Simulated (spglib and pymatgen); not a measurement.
## CoBiO3 in P4mm

Space group P4mm (No. 99); a = 3.7244 Å, b = 3.7244 Å, c = 4.0208 Å, α = 90.00°, β = 90.00°, γ = 90.00°

| atom | site | symmetry | x | y | z |
|---|---|---|---|---|---|
| Co | 1b | 4mm | 0.5000 | 0.5000 | 0.6228 |
| Bi | 1a | 4mm | 0.0000 | 0.0000 | 0.0510 |
| O | 2c | 2mm. | 0.0000 | 0.5000 | 0.6961 |
| O | 1b | 4mm | 0.5000 | 0.5000 | 0.1626 |

Describe the stacking of atomic layers parallel to (110) and the surface mesh of an ideal cut.

Surface mesh 4.021 Å × 5.267 Å, angle 90.0°, area 21.18 Å². The stacking repeats (up to a lateral shift) every 2.634 Å. Layers (atoms within 0.1 Å grouped), per mesh:

```json
[
 {"layer": "1", "height (Å)": "0.00", "atoms": "O2", "formal charge": "-4", "gap to next (Å)": "1.32"},
 {"layer": "2", "height (Å)": "1.32", "atoms": "Bi Co O", "formal charge": "+4", "gap to next (Å)": "1.32"}
]
```

With formal charges Co +3, Bi +3, O -2: every repeat unit of whole layers carries a dipole, Tasker type III (polar); the ideal cut needs charge compensation.

Structure: Materials Project mp-545522, relaxed with DFT. Worked out with spglib and pymatgen to 0.01 Å.
